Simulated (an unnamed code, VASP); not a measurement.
**SiB in two plane-wave programs**

One calculation is typed for both programs; each brings its own data sets and cutoff. How far apart do they land? The cell is invented: As first built, before any earlier steps moved the atoms: it takes the HfB structure with some of its atoms replaced by other elements, volume scaled by an estimate. It may not be a known or stable phase. The cell comes out of the VASP series on this material, whose earlier steps may have relaxed, scaled or displaced it; both programs get it as it stands.

Method: plane waves, with VASP 6.6.1 beside it; band structure at HSE03, in the unnamed code.

**1. Set-up**

It takes space group Fm-3m (No. 225, cubic). Conventional cell: a = 4.321 Å, b = 4.321 Å, c = 4.321 Å, α = 90.00°, β = 90.00°, γ = 90.00°. Nearest to Si lie 6 B at 2.16 Å. Nearest to B lie 6 Si at 2.16 Å. As first built, before any earlier steps moved the atoms: sites of the HfB structure (space group 225) filled with other elements, volume scaled by an estimate. Farther neighbours are not listed.

As a file:

```cif
data_structure
_symmetry_space_group_name_H-M 'Fm-3m'
_symmetry_Int_Tables_number 225
_cell_length_a 4.3213
_cell_length_b 4.3213
_cell_length_c 4.3213
_cell_angle_alpha 90.000
_cell_angle_beta 90.000
_cell_angle_gamma 90.000
_cell_volume 80.70
loop_
_atom_site_label
_atom_site_type_symbol
_atom_site_symmetry_multiplicity
_atom_site_Wyckoff_symbol
_atom_site_fract_x
_atom_site_fract_y
_atom_site_fract_z
_atom_site_occupancy
Si1 Si 4 b 0.50000 0.00000 0.00000 1
B1 B 4 a 0.00000 0.00000 0.00000 1
```

**2. The unnamed code: band structure, HSE03**

The unnamed code runs on its default PAW (the set named soft_2) files.

The same path points are solved in both programs, so levels can be compared one by one.

The input, input.yaml:

```yaml
crystal:
  lattice:
    - [0.0, 2.1606624327, 2.1606624327]
    - [2.1606624327, 0.0, 2.1606624327]
    - [2.1606624327, 2.1606624327, 0.0]
  atoms:
    - { symbol: Si, position: [0.5, 0.5, 0.5] }
    - { symbol: B, position: [0.0, 0.0, 0.0] }
hamiltonian:
  xc: { exchange: pbe, correlation: pbe, exx: { coeff: 0.25, omega: 0.3 } }
  pseudopotentials: { kind: paw }
kpoints:
  mp_grid: { grid: [6, 6, 6] }
  band_path:
    path:
      - [0.0, 0.0, 0.0]
      - [0.5, 0.0, 0.5]
      - [0.5, 0.2, 0.7]
      - [0.4, 0.35, 0.75]
      - [0.15, 0.15, 0.3]
      - [0.2, 0.2, 0.2]
      - [0.55, 0.4, 0.55]
      - [0.6, 0.25, 0.65]
      - [0.5, 0.25, 0.75]
      - [0.5, 0.5, 0.5]
      - [0.375, 0.375, 0.75]
      - [0.5, 0.0, 0.5]
    npoints: 1
scf:
  occupations: { method: gaussian, width: 0.02 }
  n_extra_bands: 7
output:
  forces: true
  stress: true
  eigenvalues: true
```

On the command line:

```bash
$ dft run input.yaml --threads 4 --pin off --max-ram 9216MiB --backend cpu --events-out ev --progress --plain --runs-dir out
```

Numbers of over 12 decimals in the logs are rounded to 6 here.

The program printed:

```text
Warning: output.stress: scf.convergence.dr2_threshold = 1e-7 eV (the SCF's general default) is looser than the 2e-10 eV advised for a printed stress (1e-10 eV for each atom of the cell: 2). What an SCF threshold leaves in a stress goes as its square root, and in the free energy as the threshold itself, and one threshold admits the most on a small cell: [figures from the program's tests cut] Set scf.convergence.dr2_threshold to 2e-10 eV or tighter. The threshold is an SCF's pass mark: one that does not reach it within its budget of iterations ends unconverged, or closes short of it on a stop that the run arms, and scf.convergence.dr2_threshold's page says what that costs each kind of run
Warning: output.stress: scf.exx.energy_threshold = 1e-6 eV is looser than the 2e-8 eV advised for a stress under a hybrid functional (1e-8 eV for each atom of the cell: 2). Every SCF of the exchange loop can meet its threshold on dr2 while the loop round them stops early: no threshold on dr2 bounds what that leaves in the stress. Set scf.exx.energy_threshold to 2e-8 eV or tighter. The threshold is the loop's pass mark: a loop that does not reach it within its budget of cycles ends unconverged, and scf.exx.energy_threshold's page has the law
scf.n_extra_bands = 7 over 4 filled bands (N_el = 7.0): the run solves 11 bands
Engine: dft, aarch64-unknown-linux-gnu
Pseudopotentials: kind: paw
Pseudopotential: Si, paw, valence charge 4, recommended cutoff 420 eV (normal), Si.paw
Pseudopotential: B, paw, valence charge 3, recommended cutoff 420 eV (normal), B.paw
Functional definition: unnamed
  parameter a_1 = 0.25
  parameter omega_1 = 0.3/angstrom
  exchange = pbe_x + (-a_1)*pbe_x_sr(omega_1) + a_1*exact_x_sr(omega_1)
  correlation = pbe_c
Crystal: 2 atoms, lattice volume = 20.174 Å³
Basis set: ecut = 420 eV, 411 PW (Γ), exchange–correlation on 48×48×48 points (8 copies of the dense FFT grid, shifted against one another)
Bands: 11, of which v1, the nominal top of the filled ones, is band 4 counted from 1 (3 counted from 0)
Symmetry: 48 space group operations
Space group: Fm-3m (ITA 225), of the structure as read, at distance tolerance 2.7e-5 Å
k-points: 16 of 216
Non-local potential: Si, projectors of the file, l = 0: 2, l = 1: 2, l = 2: 2
Non-local potential: B, projectors of the file, l = 0: 2, l = 1: 2, l = 2: 1
PAW form: soft (Blöchl's): semilocal exchange-correlation on the pseudo side does not see the compensation charge
PAW frozen core: Si, regenerated for the run's functional, and the local potential with it (the file was generated under x = pbe(κ = 0.804, μ = 0.219515), c = pbe(β = 0.066725))
PAW frozen core: B, regenerated for the run's functional, and the local potential with it (the file was generated under x = pbe(κ = 0.804, μ = 0.219515), c = pbe(β = 0.066725))
PAW one-centre angular grid: Si, 110 points (default); XC on 64 Gauss nodes
PAW one-centre angular grid: B, 110 points (default); XC on 64 Gauss nodes
Initial density: superposition of atomic densities (neutral atoms: chi_scale 0, normalization atom), corrected by the library's trained network
Initial wavefunctions: pseudopotential atomic-orbital guess
Functional: x = pbe(κ = 0.804, μ = 0.219515), c = pbe(β = 0.066725), warm-up for x = pbe(κ = 0.804, μ = 0.219515) + 0.25 (exact − pbe) at short range (hse, ω = 0.3 Å⁻¹), c = pbe(β = 0.066725)
SCF iter   1: F=—  HF=-790.588240 eV  |F-HF|=—  |Δ(HF+E_count)|=         —  Δρ=5.69e-3  dr2=7.49e-3  ethr=1.77e-3  ⟨swp⟩=6.4  Hψ=850  notcnv=0
preconditioner: auto → none  [insulator: Δε(μ)=0.195 eV  Ē_g=16.240 eV  σ=0.020 eV  W_gap=0.83  n_scr=0 (ndim 8)  ℏωp=21.9 eV  f_vac=0.000  D(μ)=1.96/eV (n_scr^D=26)]
iter 2 solved again at ethr=2.18e-6 eV; its pass at ethr=1.07e-4 eV (dr2=1.53e-4 eV) is discarded
SCF iter   2: F=—  HF=-790.585781 eV  |F-HF|=—  |Δ(HF+E_count)|=   2.46e-3  Δρ=1.19e-3  dr2=1.57e-4  ethr=2.18e-6  ⟨swp⟩=2.4  Hψ=664  notcnv=0
SCF iter   3: F=—  HF=-790.585808 eV  |F-HF|=—  |Δ(HF+E_count)|=   2.69e-5  Δρ=5.22e-4  dr2=2.68e-5  ethr=2.18e-6  ⟨swp⟩=2.0  Hψ=230  notcnv=0
SCF iter   4: F=—  HF=-790.585821 eV  |F-HF|=—  |Δ(HF+E_count)|=   1.26e-5  Δρ=3.50e-5  dr2=7.76e-8  ethr=3.83e-7  ⟨swp⟩=2.0  Hψ=469  notcnv=0
SCF iter   5: F=-790.585821 eV  HF=-790.585821 eV  |F-HF|=2.51e-10  |Δ(HF+E_count)|=   1.45e-7  Δρ=2.03e-6  dr2=4.15e-10  ethr=1.11e-9  ⟨swp⟩=3.4  Hψ=285  notcnv=0
SCF 1 converged in 5 iterations: F = -790.585821 eV  dr2 = 4.15e-10
  greatest PAW one-centre occupation: 0.611 electrons in one spin orbital (limit 2), on the Si atom at site 0 (counted from 0), in its partial waves of l = 0
Initial density: handed on by an earlier stage of this run
Initial wavefunctions: those handed on with the density
Functional: x = pbe(κ = 0.804, μ = 0.219515) + 0.25 (exact − pbe) at short range (hse, ω = 0.3 Å⁻¹), c = pbe(β = 0.066725)
Exchange kernel: α = 0.2500, screened, ω = 0.3000 Å⁻¹, Wigner–Seitz truncation, v(0) = 502.6123 eV·Å³, q-mesh 6×6×6, nearest image of the exchange supercell L = 18.33 Å, pair-density grid 12×12×12, without the augmentation charges, whose exchange is taken in its separable form by FFT convolution over the k-point mesh (sized by the pseudopotential files, 18×18×18 at the most), smooth part of the exact exchange by density-matrix convolution
Frozen-core exchange: fock
iter 1 solved again at ethr=4.25e-5 eV; its pass at ethr=1.00e-1 eV (dr2=2.98e-3 eV) is discarded
SCF iter   1: F=—  HF=-790.949677 eV  |F-HF|=—  |Δ(HF+E_count)|=         —  Δρ=4.22e-3  dr2=3.12e-3  ethr=4.25e-5  ⟨swp⟩=3.9  Hψ=875  notcnv=0
preconditioner: auto → none  [insulator: Δε(μ)=0.255 eV  Ē_g=17.775 eV  σ=0.020 eV  W_gap=0.83  n_scr=0 (ndim 8)  ℏωp=21.9 eV  f_vac=0.000  D(μ)=1.96/eV (n_scr^D=26)]
SCF iter   2: F=—  HF=-790.948873 eV  |F-HF|=—  |Δ(HF+E_count)|=   8.04e-4  Δρ=1.92e-3  dr2=6.25e-4  ethr=4.25e-5  ⟨swp⟩=2.1  Hψ=308  notcnv=0  defer=1
SCF iter   3: F=—  HF=-790.948503 eV  |F-HF|=—  |Δ(HF+E_count)|=   3.70e-4  Δρ=2.04e-4  dr2=9.10e-6  ethr=8.91e-6  ⟨swp⟩=2.6  Hψ=366  notcnv=0
SCF iter   4: F=-790.948502 eV  HF=-790.948502 eV  |F-HF|=3.99e-7  |Δ(HF+E_count)|=   1.29e-6  Δρ=6.05e-5  dr2=5.94e-7  ethr=1.24e-7  ⟨swp⟩=3.3  Hψ=267  notcnv=0
SCF 2 stopped early in 4 iterations: F = -790.948502 eV  dr2 = 5.94e-7
  greatest PAW one-centre occupation: 0.618 electrons in one spin orbital (limit 2), on the Si atom at site 0 (counted from 0), in its partial waves of l = 0
hybrid outer 1: dexx = +7.127e-4 eV, tail = 1.80e-6 eV
Exchange kernel: α = 0.2500, screened, ω = 0.3000 Å⁻¹, Wigner–Seitz truncation, v(0) = 502.6123 eV·Å³, q-mesh 6×6×6, nearest image of the exchange supercell L = 18.33 Å, pair-density grid 12×12×12, without the augmentation charges, whose exchange is taken in its separable form by FFT convolution over the k-point mesh (sized by the pseudopotential files, 18×18×18 at the most), smooth part of the exact exchange by density-matrix convolution
Frozen-core exchange: fock
SCF iter   1: F=—  HF=-790.948503 eV  |F-HF|=—  |Δ(HF+E_count)|=         —  Δρ=2.57e-5  dr2=1.09e-7  ethr=1.29e-7  ⟨swp⟩=3.9  Hψ=489  notcnv=0
preconditioner: auto → none  [insulator: Δε(μ)=0.256 eV  Ē_g=17.772 eV  σ=0.020 eV  W_gap=0.83  n_scr=0 (ndim 8)  ℏωp=21.9 eV  f_vac=0.000  D(μ)=1.96/eV (n_scr^D=26)]
SCF iter   2: F=—  HF=-790.948503 eV  |F-HF|=—  |Δ(HF+E_count)|=   1.71e-8  Δρ=1.18e-5  dr2=1.98e-8  ethr=1.50e-9  ⟨swp⟩=2.0  Hψ=228  notcnv=0
SCF iter   3: F=-790.948503 eV  HF=-790.948503 eV  |F-HF|=1.64e-9  |Δ(HF+E_count)|=   5.02e-9  Δρ=2.85e-6  dr2=2.08e-9  ethr=2.83e-10  ⟨swp⟩=2.5  Hψ=240  notcnv=0  defer=1
SCF 3 converged in 3 iterations: F = -790.948503 eV  dr2 = 2.08e-9
  Residual-converged pass: ⟨swp⟩=3.0  Hψ=274  notcnv=0  max |occ|·‖R‖ = 2.3e-6 eV (tolerance 2.4e-6 eV)  dr2=2.16e-9  dr2_onsite=1.02e-10  max |Δocc| = 7.3e-12
hybrid outer 2: dexx = +1.528e-8 eV, tail = 4.42e-9 eV, Δε = 2.50e-4 eV (about 1.86e-5 eV left of the loop's levels)
NSCF: frozen V_eff on 12 k-points
hybrid SCF converged: 2 outer / 7 inner (+5 warm-up), last move |dexx| = 1.53e-8 eV, tail = 4.42e-9 eV
Stability not checked: this state was not tested for a lower state beside it, because the functional holds exact exchange (a hybrid, or Hartree-Fock), whose exchange loop this test does not read (fock_operator; see scf.lower_state_search)
Free energy (F): -790.948503 eV
Frozen-core exchange: fock
Harris-Foulkes:  -790.948503 eV  (|F-HF|=1.64e-9)
Internal energy: -790.948111 eV  (E = F + TS)
E sigma→0 (E₀):  -790.948307 eV
Entropy (-TS):   -0.000393 eV (-0.196 meV/atom)
Fermi energy:    10.956391 eV
--- Per-component energies (eV) ---
  E_band       = 30.598621
  E_kinetic    = 90.449194
  E_local      = -6.581619  (includes V_loc(G=0)·N_el)
  E_nonlocal   = 35.784371
  E_hartree    = 3.619911
  E_xc         = -73.598430
  E_vxc        = -71.490094  (∫ρ·V_xc dr)
  E_exx        = -9.611969  (= α·E_x^exact, valence–valence)
  E_paw        = -596.391138  (= ΣΔE_a)
  E_vpaw       = -5.579239  (= ΣTr[D̂ρ^β])
  E_aug_tail   = 0.000003  (compensation charges beyond the density's cutoff)
  E_ewald      = -234.547527
  E_core_change = -0.070906  (= ΣΔE_core)
  E_smearing   = -0.000393  (= −TS)
  E_closure    = -0.000000  (closes the sum)
  Σ components = -790.948503   (vs F -790.948503, Δ=0.00e0)
--- Forces (eV/Å), atoms counted from 1 ---
  atom   1  Si    -0.00000000    -0.00000000    -0.00000000
  atom   2  B     -0.00000000     0.00000000    -0.00000000
  max |Σ_I F_I| component: 1.04e-30 eV/Å
--- Stress (GPa, compression-positive) ---
       -2.396405       0.000000       0.000000
        0.000000      -2.396405       0.000000
        0.000000      -0.000000      -2.396405
  P = ⅓ Tr σ = -2.3964 GPa (-23.964 kbar)
--- Band table (eV; the first three rows and the last of 16) ---
  k-point 0: bands = [-5.9021, 12.9282, 12.9282, 12.9282, 20.0463, 20.0463, 20.0463, 22.0856, ... 3 higher]
  k-point 1: bands = [-5.2359, 9.6208, 12.5733, 12.5733, 19.6874, 19.6874, 19.7599, 21.7129, ... 3 higher]
  k-point 2: bands = [-3.2476, 4.4712, 12.2130, 12.2130, 16.8315, 16.8315, 19.3852, 20.9361, ... 3 higher]
  k-point 15: bands = [2.6182, 3.1096, 5.0676, 5.5483, 14.8294, 18.2022, 21.4857, 25.2979, ... 3 higher]
```

It took 9.4 s on 4 threads of Arm Neoverse V2, shared host; peak memory 0.55 GiB.

[end of part 1 of 2]

[Lines on the potential files, build, host, timing and source positions are cut from VASP's logs without a mark.]

[Logs are printed without paths, hosts, clocks, repeated set-up lines and the standing remarks that a program may print on its own settings, such as how far it seeks lower states.]

[Hosts, paths, dates, database ids (printed as entryN), source tags and the programs' standing remarks are cut or masked in the printed files.]
